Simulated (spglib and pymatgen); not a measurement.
## Cs2KCrF6: a form to analyse

Space group Fm-3m (No. 225); a = b = c = 9.1828 Å, α = β = γ = 90.00°

```
atom  site  symmetry       x       y       z
----  ----  --------  ------  ------  ------
K       4b      m-3m  0.5000  0.5000  0.5000
Cs      8c      -43m  0.2500  0.2500  0.2500
Cr      4a      m-3m  0.0000  0.0000  0.0000
F      24e      4m.m  0.0000  0.0000  0.2138
```

Problem. Treat the ions as point charges Cs +1, K +1, Cr +3, F -1: what are the Madelung potentials and the lattice sum per formula unit?

Solution. Ewald energy -92.49 eV per Cs2KCrF6 (-8924 kJ/mol). Potentials: K (4b) -10.45 V, Cs (8c) -8.34 V, Cr (4a) -30.09 V, F (24e) 11.26 V (zero of potential: the cell average). This is the point-charge term alone, without repulsion, polarisation or covalency.

The structure is the DFT-relaxed one (GGA, GGA+U or r2SCAN) of Materials Project entry mp-560956. (spglib and pymatgen; tolerance 0.01 Å.)
